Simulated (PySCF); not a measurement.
Gas-phase reaction: WO2Cl2 + O2 + 2 H → WO2(OH)2 + 2 Cl

Method: PySCF energies plus ideal-gas RRHO corrections (1 bar). † marks an energy on the PBE0/def2-TZVP geometry and frequencies; other levels use their own. MP2 and CCSD(T) freeze the core. Open shells (unrestricted): O2 (multiplicity 3), H (multiplicity 2), Cl (multiplicity 2); the rest are closed-shell singlets. Spin-orbit splitting is ignored; it lowers the true energy and changes the entropy of Cl. B3LYP is the form with VWN-RPA correlation. W: scalar-relativistic def2 core potential, no spin-orbit coupling. MP2 isn't extrapolated to the basis-set limit. CCSD(T) isn't extrapolated to the basis-set limit. Warning, large T1 diagnostic: WO2(OH)2, WO2Cl2 (CCSD(T)/def2-TZVPP†).

| level | ΔH°(298 K), kJ |
|---|---|
| B3LYP/def2-TZVP† | [?] |
| CCSD(T)/def2-TZVPP† | -453 |
| HF/def2-TZVP† | -429 |
| MP2/def2-SVP† | [?] |
| PBE/def2-SVP | -344 |
| PBE0/def2-TZVP | [?] |

Question: Some entries are withheld; supply them.

Answer: 
- B3LYP/def2-TZVP†, ΔH°(298 K), kJ: -436
- MP2/def2-SVP†, ΔH°(298 K), kJ: -380
- PBE0/def2-TZVP, ΔH°(298 K), kJ: -391
